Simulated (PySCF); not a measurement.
Gas-phase reaction: 2 SnO₂ + 2 H₂ = Sn₂O₂ + 2 H₂O

Energies from PySCF, thermal terms from the rigid-rotor harmonic-oscillator model, ideal gas at 1 bar. † marks an energy on the PBE0/def2-TZVP geometry and frequencies. MP2 freezes the core. All species are closed-shell singlets. Sn: scalar-relativistic def2 core potential, no spin-orbit coupling. SnO₂, Sn₂O₂: computed as isolated molecules; such fragments, hydroxides, amides, oligomers or adducts are transient or little studied in the gas. MP2 isn't extrapolated to the basis-set limit.

LDA/def2-TZVP† gives ΔH°(298 K) = -784 kJ.

Q: What do MP2/def2-SVP†, MP2/def2-TZVPP†, PBE0/def2-QZVP† give?

A: MP2/def2-SVP†: -789 kJ; MP2/def2-TZVPP†: -758 kJ; PBE0/def2-QZVP†: -826 kJ. For scale, ΔH°(298 K) is -784 kJ at this level, -837 kJ at ωB97M-V/def2-TZVP†, and runs from -975 to -667 kJ over the 18 levels computed.
